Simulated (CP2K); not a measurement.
**A self-consistent single point of NbRu (P1, 2 atoms in the cell) with CP2K**

Computed with LDA (Pade form), GPW, DZVP-MOLOPT-SR-GTH basis, GTH-PADE potentials (GTH_POTENTIALS) in CP2K.

Input:

```
&GLOBAL
  PROJECT run
  RUN_TYPE ENERGY_FORCE
  PRINT_LEVEL MEDIUM
&END GLOBAL
&FORCE_EVAL
  METHOD Quickstep
  STRESS_TENSOR ANALYTICAL
  &DFT
    BASIS_SET_FILE_NAME BASIS_MOLOPT
    POTENTIAL_FILE_NAME GTH_POTENTIALS
    &QS
      METHOD GPW
      EPS_DEFAULT 1E-10
    &END QS
    &MGRID
      CUTOFF 500
      REL_CUTOFF 50
      NGRIDS 5
    &END MGRID
    &SCF
      SCF_GUESS ATOMIC
      EPS_SCF 1E-7
      MAX_SCF 100
      ADDED_MOS 6
      &DIAGONALIZATION
        ALGORITHM STANDARD
      &END DIAGONALIZATION
      &MIXING
        METHOD BROYDEN_MIXING
        ALPHA 0.3
        NBUFFER 12
        BETA 1
      &END MIXING
      &SMEAR ON
        METHOD GAUSSIAN
        SIGMA [eV] 0.136
      &END SMEAR
    &END SCF
    &KPOINTS
      SCHEME MONKHORST-PACK 8 8 8
      GAMMA_CENTERED T
    &END KPOINTS
    &XC
      &XC_FUNCTIONAL PADE
      &END XC_FUNCTIONAL
    &END XC
    &PRINT
      &MO
        EIGENVALUES T
        OCCUPATION_NUMBERS T
        NDIGITS 8
        FILENAME mo
        &EACH
          QS_SCF 0
        &END EACH
        ADD_LAST NUMERIC
      &END MO
      &MULLIKEN ON
      &END MULLIKEN
    &END PRINT
  &END DFT
  &SUBSYS
    &CELL
      A 3.18649000 0.00000000 0.00000000
      B 0.00000000 3.18649000 0.00000000
      C 0.00000000 0.00000000 3.18649000
      PERIODIC XYZ
    &END CELL
    &COORD
      SCALED
      Nb      -0.01191100     0.01268100     0.00950900
      Ru       0.51191100     0.48731900     0.49049100
    &END COORD
    &KIND Nb
      BASIS_SET DZVP-MOLOPT-SR-GTH
      POTENTIAL GTH-PADE-q13
    &END KIND
    &KIND Ru
      BASIS_SET DZVP-MOLOPT-SR-GTH
      POTENTIAL GTH-PADE-q16
    &END KIND
  &END SUBSYS
  &PRINT
    &FORCES ON
    &END FORCES
    &STRESS_TENSOR ON
    &END STRESS_TENSOR
  &END PRINT
&END FORCE_EVAL
```

Output, abridged:

```
 GLOBAL| Method name                                                        CP2K
 GLOBAL| Project name                                                        run
 GLOBAL| Run type                                                   ENERGY_FORCE

 CELL| Volume [angstrom^3]:                                            32.354723
 CELL| Vector a [angstrom]:       3.186     0.000     0.000   |a| =     3.186490
 CELL| Vector b [angstrom]:       0.000     3.186     0.000   |b| =     3.186490
 CELL| Vector c [angstrom]:       0.000     0.000     3.186   |c| =     3.186490
 CELL| Angle (b,c), alpha [degree]:                                    90.000000
 CELL| Angle (a,c), beta  [degree]:                                    90.000000
 CELL| Angle (a,b), gamma [degree]:                                    90.000000
 CELL| Numerically orthorhombic:                                             YES
 CELL| Periodicity                                                           XYZ

 DFT| Spin restricted Kohn-Sham (RKS) calculation                            RKS
 DFT| Multiplicity                                                             2
 DFT| Number of spin states                                                    1
 DFT| Charge                                                                   0
 DFT| XC density smoothing                                                  NONE
 DFT| XC derivatives                                                          PW

 QS| Method:                                                                 GPW
 QS| Density plane wave grid type                        NON-SPHERICAL FULLSPACE
 QS| Number of grid levels:                                                    5
 QS| Density cutoff [a.u.]:                                                250.0
 QS| Multi grid cutoff [a.u.]: 1) grid level                               250.0
   [... lines left out ...]
 BRILLOUIN| Wavefunction type                                            COMPLEX
 BRILLOUIN| List of Kpoints [2 Pi/Bohr]                                      260
 BRILLOUIN| Number           Weight            X              Y              Z
 BRILLOUIN|     1           0.00391       -0.37500       -0.37500       -0.37500
 BRILLOUIN|     2           0.00391       -0.37500       -0.37500       -0.25000
 BRILLOUIN|     3           0.00391       -0.37500       -0.37500       -0.12500
   [... 257 lines left out ...]
 *******************************************************************************

 Extrapolation method: initial_guess

 Re-scaling the density matrix to get the right number of electrons
                  # Electrons              Trace(P)               Scaling factor
                           29                29.000                        1.000

 Number of electrons:                                                         29
 Number of occupied orbitals:                                                 15
 Number of molecular orbitals:                                                21

 Number of orbital functions:                                                 52
 Number of independent orbital functions:                                     52
 SCF WAVEFUNCTION OPTIMIZATION

  Step     Update method      Time    Convergence         Total energy    Change
     1 NoMix/Diag. 0.30E+00      -     5.37823555      -152.3329201488 -1.52E+02
     2 Broy./Diag. 0.30E+00      -     0.14408778      -153.5071336551 -1.17E+00
     3 Broy./Diag. 0.30E+00      -     0.07734362      -153.0168807125  4.90E-01
     4 Broy./Diag. 0.30E+00      -     0.11354705      -151.8851873462  1.13E+00
     5 Broy./Diag. 0.30E+00      -     0.04874752      -151.8207554843  6.44E-02
     6 Broy./Diag. 0.30E+00      -     0.02061108      -151.8230525508 -2.30E-03
     7 Broy./Diag. 0.30E+00      -     0.00265850      -151.8592395779 -3.62E-02
   [... 4 lines left out ...]
    12 Broy./Diag. 0.30E+00      -     0.00000294      -151.8520576023  2.73E-05
    13 Broy./Diag. 0.30E+00      -     0.00000122      -151.8520610828 -3.48E-06
    14 Broy./Diag. 0.30E+00      -     0.00000039      -151.8520603097  7.73E-07
    15 Broy./Diag. 0.30E+00      -     0.00000016      -151.8520608819 -5.72E-07
    16 Broy./Diag. 0.30E+00      -     0.00000002      -151.8520608179  6.40E-08
  *** SCF run converged in    16 steps ***

  Electronic density on regular grids:        -29.0000000058       -0.0000000058
  Core density on regular grids:               28.9999999984       -0.0000000016
  Total charge density on r-space grids:       -0.0000000074
  Total charge density g-space grids:          -0.0000000074

  Overlap energy of the core charge distribution:               0.00000000000016
  Self energy of the core charge distribution:               -271.58397976491210
  Core Hamiltonian energy:                                     63.63579534100065
  Hartree energy:                                              72.93471728088606
  Exchange-correlation energy:                                -16.83741262577130
  Smearing free energy correction:                             -0.00118104909025
  Fermi energy:                                                 0.58923187143590

  Total energy:                                              -151.85206081788482
  Total energy (extrapolated to sigma->0):                   -151.85147029333970

                     Mulliken Population Analysis

 #  Atom  Element  Kind  Atomic population                           Net charge
       1     Nb       1         12.741788                              0.258212
       2     Ru       2         16.258212                             -0.258212
 # Total charge                             29.000000                 -0.000000

 ENERGY| Total FORCE_EVAL ( QS ) energy [hartree]           -151.852060852090062

 FORCES| Atomic forces [hartree/bohr]
 FORCES|   Atom     x               y               z               |f|
 FORCES|      1  1.37713308E-03 -1.47823728E-03 -1.00886756E-03   2.25820609E-03
 FORCES|      2 -1.37876135E-03  1.48154061E-03  1.00519644E-03   2.25972682E-03
 FORCES| Sum    -1.62826098E-06  3.30332776E-06 -3.67111915E-06
 FORCES| Total atomic force                                       5.20003115E-06

 STRESS| Analytical stress tensor [bar]
 STRESS|                        x                   y                   z
 STRESS|      x       -2.26237603959E+05  -2.52026174835E+03  -1.57863768849E+03
 STRESS|      y       -2.52026174835E+03  -2.26668044047E+05   1.76118749102E+03
 STRESS|      z       -1.57863768849E+03   1.76118749102E+03  -2.24850926838E+05
 STRESS| 1/3 Trace                                            -2.25918858281E+05
```

The run converged in 16 iterations.

The starting cell comes from a database of computed structures (which also holds hypothetical and non-ambient phases and stackings), without a prior relaxation at this level. Its atoms were displaced at random from the sites of space group no. 221. Spin polarisation is off. Values carry the incompleteness of an atom-centred basis. With a pressure of about -23 GPa the cell is away from its equilibrium volume at this level.

Cost on one core of a shared machine: roughly 3 min.
